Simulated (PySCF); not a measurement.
Gas-phase reaction: SiH₄ + 2 C₃H₇ (n-propyl) = vinylsilane + 2 C₂H₆

Energies from PySCF, thermal terms from the rigid-rotor harmonic-oscillator model, ideal gas at 1 bar. † marks an energy on the PBE0/def2-TZVP geometry and frequencies; other levels use their own. MP2 and CCSD(T) freeze the core. 6-31G* has spherical d functions here. Open shells (unrestricted): C₃H₇ (n-propyl) (multiplicity 2); the rest are closed-shell singlets. B3LYP is the form with VWN-RPA correlation. No R ln 2 is added for the mirror-image form of C₃H₇ (n-propyl). MP2 isn't extrapolated to the basis-set limit; its ΔH°(298 K) is -298.3 kJ in def2-SVP and -315.4 kJ in def2-TZVPP. CCSD(T) isn't extrapolated to the basis-set limit. The harmonic model lacks anharmonicity and excited electronic states, which grow with temperature; levels with a mode under 35 cm⁻¹ are left out. Internal rotation in C₃H₇ (n-propyl), vinylsilane, C₂H₆ is treated as a harmonic vibration of one conformer, which makes the entropy rough.

| level | ΔE electronic, kJ | ΔH°(298 K), kJ | ΔS°(298 K), J/K | ΔG°(2000 K), kJ |
|---|---|---|---|---|
| B3LYP/def2-TZVP† | -313 | -293 | -39 | -191 |
| CCSD(T)/def2-SVP† | -309 | -289 | -39 | -187 |
| HF/6-31G* | -214 | -192 | -33 | -101 |
| M06-2X/def2-TZVP† | -323 | -303 | -39 | -201 |
| MP2/def2-TZVPP† | -335 | -315 | -39 | -214 |
| PBE/def2-TZVP† | -313 | -293 | -39 | -191 |
| PBE0/def2-SVP† | -292 | -272 | -39 | -171 |
ΔH° is lowest at MP2/def2-TZVPP† and highest at HF/6-31G*. No reference value is set beside these.
